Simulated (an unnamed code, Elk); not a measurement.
# CuGe: X-ray structure factors from the self-consistent density

The structure of CuGe used here is made up (a known structure type with other elements) and was relaxed beforehand with PBEsol. The aim is the Fourier transform of its all-electron density, F(hkl), set beside the sum over free spherical atoms that refinements use.

Main program and level: Elk 11.2.3 (patched build); DFT, PBE, all-electron APW+lo, Dirac cores, scalar-relativistic bands, static density, no spin.

The structure was built from a prototype and need not be the compound's stable phase.

## Step 1: Starting point

Symmetry: P2_1/m, No. 11, monoclinic system. The conventional cell has a = 3.073 Å, b = 4.078 Å, c = 4.862 Å, α = 90.00°, β = 108.30°, γ = 90.00°. Ge has 7 Cu at 2.51 to 2.63 Å nearest. Nearest to Cu lie 7 Ge at 2.51 to 2.63 Å and 2 Cu at 2.53 Å. Farther neighbours are not listed.

## Step 2: Ground state and structure factors

An all-electron density is needed, since X-rays see the cores too. Task 0 finds the density and task 195 Fourier-transforms it; tshift is off so that phases refer to the origin typed.

elk.in

```
tasks
  0
  195

xctype
  20

spinpol
  .false.

rgkmax
  7.0

gmaxvr
  14.0

lmaxo
  7

lmaxapw
  8

swidth
  0.002

tshift
  .false.

ramdisk
  .false.

hmaxvr
  5.5

maxscl
  120

epspot
  1e-06

sppath
  './'

avec
  5.77712809255 0.00000000000 -0.58598461829
  0.00000000000 7.70552048713 0.00000000000
  -1.99032913770 0.00000000000 8.96960268216

atoms
  2
  'Ge.in'
  2
  0.6455151486 0.2500000000 0.2955074753   0.000000 0.000000 0.000000
  0.3544848514 0.7500000000 0.7044925247   0.000000 0.000000 0.000000
  'Cu.in'
  2
  0.0812287522 0.7500000000 0.1615068593   0.000000 0.000000 0.000000
  0.9187712478 0.2500000000 0.8384931407   0.000000 0.000000 0.000000

ngridk
  8 6 5
```

Started as:

```console
$ OMP_NUM_THREADS=4 elk
```

Numbers of over 12 decimals in the logs are rounded to 6 here.

The log of the run:

```text
┌─────────────────────────┐
│ Elk code version 11.2.3 │
└─────────────────────────┘

All units are atomic (Hartree, Bohr, etc.)

┌─────────────────────────────────────────────────┐
│ Ground-state run starting from atomic densities │
└─────────────────────────────────────────────────┘

Lattice vectors :
   5.777128093       0.000000000     -0.5859846183
   0.000000000       7.705520487       0.000000000
  -1.990329138       0.000000000       8.969602682

Reciprocal lattice vectors :
   1.112639328      -0.000000000      0.2468914791
  -0.000000000      0.8154134841      -0.000000000
  0.7268878620E-01  -0.000000000      0.7166270507

Unit cell volume      :    390.3018836
Brillouin zone volume :   0.6355342463

Muffin-tin inner radius fraction :   0.1000000000E-01

Nuclei treated as point charges

Species : 1 (Ge)
 parameters loaded from : Ge.in
 name : germanium
 nuclear charge    :   -32.00000000
 electronic charge :    32.00000000
 atomic mass :    132414.6196
 muffin-tin radius :    2.343242890
 number of radial points in muffin-tin :    993
 inner part over the whole radius :   0.9976431674E-02
 number on inner part of muffin-tin    :    702
 approximate nuclear radius :   0.7637961215E-04
 number of mesh points to nuclear radius :    340
 atomic positions (lattice), magnetic fields (Cartesian) :
  1 :  -0.35448485  0.25000000  0.29550748    0.00000000  0.00000000  0.00000000
  2 :   0.35448485 -0.25000000 -0.29550748    0.00000000  0.00000000  0.00000000

Species : 2 (Cu)
 parameters loaded from : Cu.in
 name : copper
 nuclear charge    :   -29.00000000
 electronic charge :    29.00000000
 atomic mass :    115837.2717
 muffin-tin radius :    2.343242890
 number of radial points in muffin-tin :    993
 inner part over the whole radius :   0.9963025400E-02
 number on inner part of muffin-tin    :    701
 approximate nuclear radius :   0.7406004541E-04
 number of mesh points to nuclear radius :    336
 atomic positions (lattice), magnetic fields (Cartesian) :
  1 :   0.08122875 -0.25000000  0.16150686    0.00000000  0.00000000  0.00000000
  2 :  -0.08122875  0.25000000 -0.16150686    0.00000000  0.00000000  0.00000000

Total number of atoms per unit cell :    4
Total muffin-tin volume :    215.5760572
 ratio of muffin-tin to unit cell volume :   0.5523315829

Spin treatment :
 spin-unpolarised

Number of Bravais lattice symmetries :    4
Number of crystal symmetries         :    4
Crystal has inversion symmetry
Real symmetric eigensolver will be used

k-point grid :      8     6     5
k-point offset :    0.000000000       0.000000000       0.000000000
k-point set is reduced with full crystal symmetry group
Total number of k-points :       84

Muffin-tin radius times maximum |G+k| :    7.000000000
 using average radius
Maximum |G+k| for APW functions       :    2.987313022
Maximum (1/2)|G+k|²                   :    4.462019546
Maximum |G| for potential and density :    14.00000000
Constant for pseudocharge density :    8
 order of it for each species :   15  15
 order of it for pair densities of each species (exact exchange by exxq0 0: 16) :   10  10
Radial integration step length :    1

G-vector grid sizes :     27    35    42
Number of G-vectors :    18069

Maximum angular momentum used for
 APW functions            :    8
 outer part of muffin-tin :    7
 inner part of muffin-tin :    2

Total nuclear charge    :   -122.0000000
Total core charge       :    60.00000000
Total valence charge    :    62.00000000
Total excess charge     :    0.000000000
Total electronic charge :    122.0000000

Effective Wigner radius, rₛ :   0.9140797103

Number of empty states         :     16
Total number of valence states :     48
Total number of core states    :     60

Third-order local-orbitals added for an l without core states : T
Total number of local-orbitals :     84

Exchange-correlation functional :     20     0     0
 Perdew-Burke-Ernzerhof, Phys. Rev. Lett. 77, 3865 (1996)
 gradient requirement :    1
[...]
correlation                 :     -5.950928
 electron entropic           :    -0.72710931923620E-03
 total energy                :     -7508.4011428931

Density of states at Fermi energy :    56.94891364
 (states/Hartree/unit cell)

Estimated indirect band gap :   0.7900976388E-03
 from k-point 25 to k-point 35
Estimated direct band gap   :   0.1354533744E-02
 at k-point 4

Charges :
 core                        :    60.00000000
 valence                     :    62.00000000
 interstitial                :    5.654304715
 muffin-tins (core leakage)
  species : 1 (Ge)
   atom 1                    :    30.60881883     (  0.4723822204E-03)
   atom 2                    :    30.60881883     (  0.4723822204E-03)
  species : 2 (Cu)
[...]
total in muffin-tins        :    116.3456953
 total calculated charge     :    121.9983456
 total charge                :    122.0000000
 error                       :   0.1654414150E-02

RMS change in Kohn-Sham potential (target) :   0.5335741773     (  0.1000000000E-05)
Absolute change in total energy (target)   :   0.3409928946     (  0.1000000000E-03)

[... loops 3 to 14 left out ...]

┌──────────────────┐
│ Loop number : 15 │
└──────────────────┘

Energies :
 Fermi                       :     0.293721
 sum of occupied eigenvalues :     -4305.9198933512
 electron kinetic            :      7653.8229417178
 core electron kinetic       :      6969.8691217226
 Coulomb                     :     -14867.191757450
 Coulomb potential           :     -11576.367622959
 nuclear-nuclear             :     -1157.6921869561
 electron-nuclear            :     -15876.820205262
 Hartree                     :      2167.3206347674
 Madelung                    :     -9079.0079459706
 xc potential                :     -383.37521210988
 exchange                    :     -288.88894133347
 correlation                 :     -5.958700
 electron entropic           :    -0.51870844604421E-03
 total energy                :     -7508.2169761072

Density of states at Fermi energy :    39.59290760
 (states/Hartree/unit cell)

Estimated indirect band gap :   0.1346907969E-02
 from k-point 55 to k-point 54
Estimated direct band gap   :   0.8978346647E-02
 at k-point 55

Charges :
 core                        :    60.00000000
 valence                     :    62.00000000
 interstitial                :    4.911477634
 muffin-tins (core leakage)
  species : 1 (Ge)
[...]
species : 2 (Cu)
[...]
total in muffin-tins        :    117.0885224
 total calculated charge     :    121.9983824
 total charge                :    122.0000000
 error                       :   0.1617605505E-02

RMS change in Kohn-Sham potential (target) :   0.8782711907E-06 (  0.1000000000E-05)
Absolute change in total energy (target)   :   0.1021053322E-05 (  0.1000000000E-03)

Convergence targets achieved

┌──────────────────┐
│ Loop number : 16 │
└──────────────────┘

Energies :
 Fermi                       :     0.293721
 sum of occupied eigenvalues :     -4305.9198590283
 electron kinetic            :      7653.8229503175
 core electron kinetic       :      6969.8691193553
 Coulomb                     :     -14867.191758653
 Coulomb potential           :     -11576.367621401
 nuclear-nuclear             :     -1157.6921869561
 electron-nuclear            :     -15876.820210450
 Hartree                     :      2167.3206387540
 Madelung                    :     -9079.0079479519
 xc potential                :     -383.37518794439
 exchange                    :     -288.88894144798
 correlation                 :     -5.958700
 electron entropic           :    -0.51870851142221E-03
 total energy                :     -7508.2169687798

Density of states at Fermi energy :    39.59291682
 (states/Hartree/unit cell)

Estimated indirect band gap :   0.1346908954E-02
 from k-point 55 to k-point 54
Estimated direct band gap   :   0.8978364529E-02
 at k-point 55

Charges :
 core                        :    60.00000000
 valence                     :    62.00000000
 interstitial                :    4.911476776
 muffin-tins (core leakage)
  species : 1 (Ge)
[...]
atom 2                    :    30.36191103     (  0.4603549942E-03)
  species : 2 (Cu)
   atom 1                    :    28.18235058     (  0.2179609355E-03)
   atom 2                    :    28.18235058     (  0.2179609355E-03)
 total in muffin-tins        :    117.0885232
 total calculated charge     :    121.9983824
 total charge                :    122.0000000
 error                       :   0.1617605442E-02

┌──────────────────────────────┐
│ Self-consistent loop stopped │
└──────────────────────────────┘

Warning : core states of species 1 leak from the muffin-tin :   0.4603549942E-03

Warning : core states of species 2 leak from the muffin-tin :   0.2179609355E-03

Wrote STATE.OUT
```

Wall time 44 s (4 threads of Arm Neoverse V1, shared host); peak memory 0.17 GiB; 2.6 min of CPU time.

SFACRHO.OUT:

```text

h k l indices transformed by vhmat matrix:
   1.000000000       0.000000000       0.000000000    
   0.000000000       1.000000000       0.000000000    
   0.000000000       0.000000000       1.000000000    

      h      k      l  multipl.   |H|            Re(F)            Im(F)           |F|

      0      0      0      1   0.0000000       122.00000      0.44931086E-16   122.00000    
      0      0      1      2  0.72030410       11.713618      0.54165267E-14   11.713618    
      0      1      0      2  0.81541348      0.64040758E-14  -0.0000000      0.64040758E-14
      0     -1      1      2   1.0879968       9.8929791      -0.0000000       9.8929791    
      0     -1     -1      2   1.0879968      -9.8929791      0.27082634E-14   9.8929791    
     -1      0      0      2   1.1397025       9.9626305      0.28436765E-13   9.9626305    
     -1      0      1      2   1.1411173       11.300801      0.25728502E-13   11.300801    
     -1     -1      0      2   1.4013639       62.127862     -0.10833053E-13   62.127862    
     -1      1      0      2   1.4013639      -62.127862      0.27082634E-14   62.127862    
      1      1     -1      2   1.4025148      -62.714559     -0.18957844E-13   62.714559    
     -1      1      1      2   1.4025148       62.714559     -0.54165267E-14   62.714559    
      0      0      2      2   1.4406082      -61.860564     -0.10833053E-13   61.860564    
      1      0      1      2   1.5275375       47.542228      0.21666107E-13   47.542228    
      1      0     -2      2   1.5307030       48.248707      0.21666107E-13   48.248707    
      0     -2      0      2   1.6308270      -90.725068      0.17530807E-15   90.725068    
      0     -1     -2      2   1.6553704       63.985826     -0.54165267E-14   63.985826    
      0     -1      2      2   1.6553704      -63.985826     -0.14895448E-13   63.985826    
     -1     -1     -1      2   1.7315513       58.726088      0.86325895E-14   58.726088
```

Elk indexes on the primitive cell of elk.in and gives |H| = 4π sin θ/λ in inverse bohr. Below, one row stands for each form hkl of the conventional cell (m members, Friedel mates merged), F is for one primitive cell and the density is static (no thermal factor). Free-atom factors are Waasmaier and Kirfel's, and R is Σm||F|−|F'||/Σm|F|.

```
   hkl  m  sin θ/λ (Å⁻¹)  abs F, DFT  neutral atoms   diff.
   001  2          0.108      11.714         11.831  -0.117
   010  2          0.123       0.000          0.000  +0.000
   011  4          0.164       9.893          9.457  +0.436
   100  2          0.171       9.963         10.387  -0.425
1 0 -1  2          0.172      11.301         11.726  -0.425
   110  4          0.211      62.128         62.486  -0.358
1 1 -1  4          0.211      62.715         63.077  -0.362
   002  2          0.217      61.861         62.280  -0.419
   101  2          0.230      47.542         47.720  -0.178
1 0 -2  2          0.230      48.249         48.436  -0.188
   020  2          0.245      90.725         91.674  -0.949
   012  4          0.249      63.986         64.781  -0.796
   111  4          0.260      58.726         59.573  -0.846
1 1 -2  4          0.261      57.448         58.283  -0.836
```

## Step 3: The highest occupied states alone

An energy window below the Fermi level keeps the highest occupied states, to see at which angles they scatter; shallow core shells can lie inside it and anion s states outside. No new self-consistency is needed.

Edit elk.in of step 2 so:

```diff
@@ -1,3 +1,2 @@
 tasks
-  0
   195
@@ -40,2 +39,5 @@
 
+wsfac
+  -0.147270 0.593720
+
 sppath
```

Started as:

```console
$ OMP_NUM_THREADS=4 elk
```

The log of the run:

```text
┌─────────────────────────────────┐
│ Elk code version 11.2.3 started │
└─────────────────────────────────┘

Info(readinput): the functional depends on the density's gradient
 muffin-tin radial points multiplied by    2.00000
 (not where nrmtscf is given)

┌────────────────────┐
│ Current task : 195 │
└────────────────────┘
Info(checkmt): changed muffin-tin radius of species 1 (Ge) from   2.4000 to   2.3432
Info(checkmt): changed muffin-tin radius of species 2 (Cu) from   2.4000 to   2.3432

Info(sfacrho): density structure factors written to SFACRHO.OUT

 Energy window :  -0.1472700000      0.5937200000

┌──────────────────┐
│ Elk code stopped │
└──────────────────┘
```

Elapsed: 6.6 s, on 4 threads; peak memory 0.17 GiB; 11 s of CPU time.

States within 12 eV below the Fermi level hold 29.81 electrons; any levels below the window count with the cores, and a count that is not whole means the window cuts a band. Their amplitudes can exceed the total, where window and core parts have opposite phase:

```
   hkl  sin θ/λ (Å⁻¹)  abs F, window  abs F, all
   001          0.108          8.476      11.714
   010          0.123          0.000       0.000
   011          0.164         11.105       9.893
   100          0.171         11.983       9.963
1 0 -1          0.172         12.060      11.301
   110          0.211          6.933      62.128
1 1 -1          0.211          6.865      62.715
   002          0.217          6.089      61.861
   101          0.230          0.907      47.542
1 0 -2          0.230          0.972      48.249
```

(Part 1 of 2 ends here.)

[Logs are printed without paths, hosts, clocks, repeated set-up lines and the standing remarks that a program may print on its own settings, such as how far it seeks lower states.]

[Hosts, paths, dates, database ids (printed as entryN), source tags and the programs' standing remarks are cut or masked in the printed files.]
